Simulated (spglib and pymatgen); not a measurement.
```cif
data_Pd12S4
_chemical_formula_sum 'Pd12 S4'
_space_group_name_H-M_alt 'Cmcm'
_space_group_IT_number 63
_space_group_name_Hall '-C 2c 2'
_cell_length_a 7.36871
_cell_length_b 5.35048
_cell_length_c 6.41634
_cell_angle_alpha 90.000
_cell_angle_beta 90.000
_cell_angle_gamma 90.000
loop_
_atom_site_label
_atom_site_type_symbol
_atom_site_symmetry_multiplicity
_atom_site_Wyckoff_symbol
_atom_site_fract_x
_atom_site_fract_y
_atom_site_fract_z
_atom_site_occupancy
Pd1 Pd 8 g 0.19474 0.15410 0.25000 1
Pd2 Pd 4 b 0.00000 0.50000 0.00000 1
S1 S 4 c 0.00000 0.19169 0.75000 1
```

Decompose the zone-centre vibrations into irreducible representations and say which are IR or Raman active.

Point group mmm, 8 atoms in the primitive cell, 24 modes. Γ = 3Ag + 3B1g + B2g + 2B3g + 2Au + 4B1u + 5B2u + 4B3u. Acoustic: B1u + B2u + B3u. IR active: 3B1u + 4B2u + 3B3u. Raman active: 3Ag + 3B1g + B2g + 2B3g. Silent: 2Au. (Labels as in phonopy's character tables, standard setting.)

Structure: Materials Project mp-558378, relaxed with DFT. Analysis: spglib and pymatgen, 0.01 Å.
